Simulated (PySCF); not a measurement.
Ligands exchanged one at a time, Sn Br-C2H5. Isolated molecules, 0 K electronic values unless said otherwise. One relaxed conformer stands for each flexible species; it need not be the lowest. Strings in code marks are SMILES.

The four lowest singlet excitations (Tamm–Dancoff). All values below come from B3LYP-D3(BJ)/def2-TZVP // B3LYP-D3(BJ)/def2-SVP (PySCF 2.14.0). B3LYP has the VWN-RPA correlation part, as in Gaussian. Excitations are Tamm–Dancoff values on a coarser integration grid. The basis has no diffuse functions, so Rydberg states are missing or too high.

```json
[
 {"state": "S1", "energy (eV)": "4.24", "wavelength (nm)": "292", "oscillator strength": "0.000"},
 {"state": "S2", "energy (eV)": "4.45", "wavelength (nm)": "279", "oscillator strength": "0.021"},
 {"state": "S3", "energy (eV)": "4.47", "wavelength (nm)": "278", "oscillator strength": "0.023"},
 {"state": "S4", "energy (eV)": "4.53", "wavelength (nm)": "274", "oscillator strength": "0.084"}
]
```

Task: Name which member gives these states.
A) `C[CH2][Sn]([CH2]C)([CH2]C)[CH2]C`
B) `[Br][Sn]([Br])([Br])[Br]`
C) `C[CH2][Sn]([Br])([Br])[CH2]C` (C–C–Sn–Br torsion 165°, Br–Sn–C–C torsion -58°)
D) `C[CH2][Sn]([Br])([Br])[Br]` (C–C–Sn–Br torsion 60°)

Result: D, `C[CH2][Sn]([Br])([Br])[Br]` (C–C–Sn–Br torsion 60°)
